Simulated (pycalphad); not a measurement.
CALPHAD calculation (pycalphad, COST 507 light-alloy database (1999)), 1 atm. The data set is of 1999 and partly superseded.

# Al-34.92Sn-0.7037Zn (wt.%): equilibrium cooling sequence

```tsv
T (K)	phases above	phases below
884.5	liquid	fcc + liquid
500.0	fcc + liquid	bct (Sn) + fcc + liquid
499.2	bct (Sn) + fcc + liquid	bct (Sn) + fcc
```

Changes were sought between steps of 20 K, so a narrower field can be missed.
